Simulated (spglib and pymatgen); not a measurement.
SmGa₃Cu: a form to analyse

```
CELL_PARAMETERS angstrom
     -2.05802     2.05802     5.29323
      2.05802    -2.05802     5.29323
      2.05802     2.05802    -5.29323
ATOMIC_POSITIONS crystal
  Sm 0.00000 0.00000 0.00000
  Ga 0.61574 0.61574 0.00000
  Ga 0.38426 0.38426 0.00000
  Ga 0.75000 0.25000 0.50000
  Cu 0.25000 0.75000 0.50000
```

Question: Give the reciprocal lattice vectors (with 2π) and the volume of the Brillouin zone.

Answer: rows in 1/Å:
```
0.0000  1.5265  0.5935
1.5265  0.0000  0.5935
1.5265  1.5265  0.0000
```

Zone volume 2.766 Å⁻³.

Question: Reduce the Γ-centred 15×15×15 Monkhorst–Pack mesh by symmetry and time reversal: how many points are left?

Answer: 288 of 3375.

Question: Which high-symmetry points and path would a band plot use?

Answer: This is not unique; one that fits is the path of Hinuma et al. (seekpath, lattice type tI2): Γ–X, X–P, P–N, N–Γ, Γ–M, M–S, S_0–Γ, X–R, G–M.

```
point       k1      k2       k3
-----  -------  ------  -------
Γ       0.0000  0.0000   0.0000
X       0.0000  0.0000   0.5000
P       0.2500  0.2500   0.2500
N       0.0000  0.5000   0.0000
M       0.5000  0.5000  -0.5000
S       0.2878  0.7122  -0.2878
S_0    -0.2878  0.2878   0.2878
R      -0.0756  0.0756   0.5000
G       0.5000  0.5000  -0.0756
```

Structure: Materials Project mp-1219014, relaxed with DFT. Worked out with spglib and pymatgen to 0.01 Å.
